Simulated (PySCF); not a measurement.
Gas-phase reaction: (CH₃)₂SiH₂ + C₆H₆ ⇌ vinylsilane + 2 C₃H₄ (propyne)

Energies from PySCF, thermal terms from the rigid-rotor harmonic-oscillator model, ideal gas at 1 bar. † marks an energy on the PBE0/def2-TZVP geometry and frequencies; other levels use their own. All species are closed-shell singlets.

BLYP/def2-TZVP† gives ΔH°(298 K) = 426 kJ.

Task: What do PBE0/def2-TZVP, r2SCAN/def2-TZVP†, LDA/def2-TZVP† give?

Result: PBE0/def2-TZVP: 516 kJ; r2SCAN/def2-TZVP†: 512 kJ; LDA/def2-TZVP†: 573 kJ. For scale, ΔH°(298 K) is 426 kJ at this level, 484 kJ at ωB97M-V/def2-TZVP†, and runs from 420 to 573 kJ over the 18 levels computed.
